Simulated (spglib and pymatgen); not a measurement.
# Er₆Zn₂₃Ge: a form to analyse

Space group Fm-3m (No. 225); a = 12.7583 Å, b = 12.7583 Å, c = 12.7583 Å, α = 90.00°, β = 90.00°, γ = 90.00°

| atom | site | symmetry | x | y | z |
|---|---|---|---|---|---|
| Er | 24e | 4m.m | 0.0000 | 0.0000 | 0.2845 |
| Zn | 32f | .3m | 0.1255 | 0.1255 | 0.1255 |
| Zn | 24d | m.mm | 0.0000 | 0.2500 | 0.2500 |
| Zn | 4a | m-3m | 0.0000 | 0.0000 | 0.0000 |
| Zn | 32f | .3m | 0.3315 | 0.3315 | 0.3315 |
| Ge | 4b | m-3m | 0.5000 | 0.5000 | 0.5000 |

Primitive lattice vectors (Å):
```
0.0000  6.3792  6.3792
6.3792  0.0000  6.3792
6.3792  6.3792  0.0000
```

**Question.** Compute the reciprocal basis b1, b2, b3 (a_i·b_j = 2π δ_ij).

**Answer.** rows in 1/Å:
```
-0.4925   0.4925   0.4925
 0.4925  -0.4925   0.4925
 0.4925   0.4925  -0.4925
```

Zone volume 0.4778 Å⁻³.

**Question.** Reduce the Γ-centred 3×3×3 Monkhorst–Pack mesh by symmetry and time reversal: how many points are left?

**Answer.** 4 of 27.

Coordinates from mp-1192426 of the Materials Project (computed, not measured). By spglib and pymatgen, symprec 0.01 Å.
